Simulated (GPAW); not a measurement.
## Cu/1 ML Fe on Cu(001), 2 substrate layers: one coupling from two orders, and a test

Aim: get Heisenberg couplings of Cu/1 ML Fe on Cu(001), 2 substrate layers from the energies of collinear orders, with pencil and paper, and test them on an order left out of the fit.

Calculated with GPAW 26.7.0; LDA; plane waves with GPAW's PAW setups, scalar-relativistic.

### 1. The structure

The cell holds 4 atoms: 3 Cu and 1 Fe. Its edges and angles: a = 2.556 Å, b = 2.556 Å, c = 19.371 Å, α = 90.0°, β = 90.0°, γ = 90.0°. pseudomorphic film on the substrate's lattice, hard-sphere layer spacings, unrelaxed, 14 A of vacuum. Vacuum lies along c.

### 2. The parallel order

All energies count from this run.

order1.py

```python
import json
import numpy as np
from ase import Atoms
from ase.parallel import paropen, parprint
from gpaw import GPAW

atoms = Atoms(['Cu', 'Cu', 'Fe', 'Cu'],
    cell=[[2.556191, 0.0, 0.0],
         [0.0, 2.556191, 0.0],
         [0.0, 0.0, 19.371134]],
    scaled_positions=[[0.0, 0.0, 0.361362],
         [0.5, 0.5, 0.454671],
         [0.0, 0.0, 0.546654],
         [0.5, 0.5, 0.638638]],
    pbc=True,
    magmoms=[0.0, 0.0, 2.8, 0.0])
atoms.calc = GPAW(mode={'name': 'pw', 'ecut': 550},
    xc='LDA',
    kpts={'size': (10, 10, 1), 'gamma': True},
    occupations={'name': 'fermi-dirac', 'width': 0.1},
    convergence={'density': 1e-05, 'energy': 1e-05},
    maxiter=200,
    symmetry={'tolerance': 1e-4},
    txt='order1.txt')
e = atoms.get_potential_energy(force_consistent=True)
res = {'free_energy': e, 'energy_sigma0': atoms.get_potential_energy(), 'fermi_energy': atoms.calc.get_fermi_level()}
res['moments'] = atoms.get_magnetic_moments().tolist()
res['total'] = atoms.get_magnetic_moment()
parprint('site moments (muB):', np.round(res['moments'], 3))
parprint(f"total moment: {res['total']:.3f} muB")
parprint(f'free energy: {e:.6f} eV')
atoms.calc.write('order1.gpw')
n = atoms.calc.get_pseudo_density()
up, down = (atoms.calc.get_pseudo_density(spin=i) for i in (0, 1))
np.savez('grids.npz', density=n, spin=up - down)
with paropen('results.json', 'w') as f:
    json.dump(res, f)
```

Run with:

```
OMP_NUM_THREADS=1 mpirun -n 2 gpaw python order1.py > order1.log
```

Log:

```text
site moments (muB): [-0.011  0.064  2.462  0.075]
total moment: 2.646 muB
free energy: -22.020331 eV

--- order1.txt ---
Input parameters:
  mode=PW(ecut=550),
  convergence={'density': 1e-05, 'energy': 1e-05},
  kpts=MonkhorstPack(size=(10, 10, 1), gamma=True),
  maxiter=200,
  occupations=Occupations(name='fermi-dirac', width=0.1),
  symmetry=Symmetry(tolerance=0.0001),
  xc=XC(name='LDA')

[...]
|         16 |        -1.751 |     1.000 |        -1.594 |     1.000 |
|         17 |        -1.644 |     1.000 |        -1.402 |     1.000 |
[...]
|         27 |         6.376 |     0.000 |         6.400 |     0.000 |
|         28 |         7.521 |     0.000 |         7.611 |     0.000 |
|         29 |         8.179 |     0.000 |        10.037 |     0.000 |
|         30 |        10.011 |     0.000 |        10.921 |     0.000 |

No gap
No difference between direct/indirect transitions

[key lines of the parts left out:]
Free energy:     -22.020331
Converged in 21 steps
dipole moment: (-11.835980, -11.835980, 0.007860)  # |e|*Ang
Fermi level: 0.066
```

The job ended after 74 s (2 MPI ranks of Arm Neoverse V1, shared host; peak memory 0.49 GiB).

Spin moment in the augmentation sphere by atom:

```csv
atom,spin moment in the augmentation sphere (μB)
Cu1,-0.01
Cu2,0.06
Fe3,2.46
Cu4,0.08
```

Numbers from this step:

```yaml
magnetization: 2.646 μB
final_state: ferromagnetic
```

After 21 cycles the largest moment stands at 2.46 μB.

### 3. The orders used for the fit

The other orders were run with the same settings, on meshes that hold the same points. Free energies (smearing 0.1 eV, its entropy term included) are divided by the number of Fe atoms; q is in fractions of the reciprocal vectors of the first run's cell.

```csv
order,atoms,mesh,free energy (eV),eV per Fe,largest moment (μB)
F +,4,10×10×1,-22.0203,-22.0203,2.46
"AF q=(1/2,1/2,0) +-",8,5×10×1,-43.3822,-21.6911,2.10
```

### 4. Counting neighbours

With E = −Σ J e_i·e_j over ordered pairs of unit vectors, turning a neighbour from parallel to opposed costs 2J a Fe atom. So an order lies 2 Σ n J over the parallel one, n being the opposed neighbours in each shell.

```csv
shell,distance (Å),neighbours,"opposed in AF q=(1/2,1/2,0) +-","opposed in AF q=(0,1/2,0) +-"
J1,2.56,4,4,2
J2,3.61,4,0,4
```

Only J1 is kept.

### 5. Solving

```
2 × 4 × J1 = +329.25 meV    (AF q=(1/2,1/2,0) +-)
J1 = +41.16 meV
```

### 6. The test

The couplings now give the orders that were left out:

```
2 × 2 × (+41.16) = +164.64 meV    (AF q=(0,1/2,0) +-)
```

The runs themselves:

```
            order  atoms    mesh  free energy (eV)  eV per Fe  largest moment (μB)  over the parallel order (meV)  foretold (meV)
AF q=(0,1/2,0) +-      8  10×5×1          -43.6603   -21.8301                 2.28                        +190.19         +164.64
```

### 7. What came out

```json
{
  "J1 (Fe–Fe at 2.56 Å)": "41.2 meV",
  "largest miss on the orders left out": "26 meV"
}
```

What this shows: The model misses the order left out by 26 meV, 7.8 % of the span of the orders, so it holds on this test. The first dropped shell that the test feels is J2 at 3.61 Å. The site moments spread by 15 % over the orders, so moments are not rigid and part of the miss lies outside a spin model. In a metal couplings reach far, and the mesh was not tested. The couplings are effective ones: further shells with opposed neighbours are folded into them or show in the miss. No mean-field temperature is given: it needs a model that holds, an unfrustrated order and couplings in all three dimensions.

[Logs and program files are shortened in this print: banners, set-up blocks, solver, clock and traceback lines can be left out without a mark of their own.]

[Logs are printed without paths, hosts, clocks, repeated set-up lines and the standing remarks that a program may print on its own settings, such as how far it seeks lower states.]

[Hosts, paths, dates, database ids (printed as entryN), source tags and the programs' standing remarks are cut or masked in the printed files.]

[Where a cell is said to come from a database of computed structures, the database is the Materials Project.]
